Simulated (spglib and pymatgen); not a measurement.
**PrAgPb in P6₃mc**

Space group P6₃mc (No. 186); a = 4.8754 Å, b = 4.8754 Å, c = 7.7972 Å, α = 90.00°, β = 90.00°, γ = 120.00°

| atom | site | symmetry | x | y | z |
|---|---|---|---|---|---|
| Pr | 2a | 3m. | 0.0000 | 0.0000 | 0.4935 |
| Ag | 2b | 3m. | 0.6667 | 0.3333 | 0.3008 |
| Pb | 2b | 3m. | 0.3333 | 0.6667 | 0.2129 |

**Question.** What layers does a cut along (100) meet, and what is the surface unit cell?

**Answer.** Surface mesh 4.875 Å × 7.797 Å, angle 90.0°, area 38.01 Å². The stacking repeats (up to a lateral shift) every 4.222 Å. Layers (atoms within 0.1 Å grouped), per mesh:

```
layer  height (Å)  atoms  gap to next (Å)
-----  ----------  -----  ---------------
1            0.00  Ag Pb             1.41
2            1.41  Pb Ag             1.41
3            2.81    Pr2             1.41
```

Structure: Materials Project mp-19712, relaxed with DFT. By spglib and pymatgen, symprec 0.01 Å.
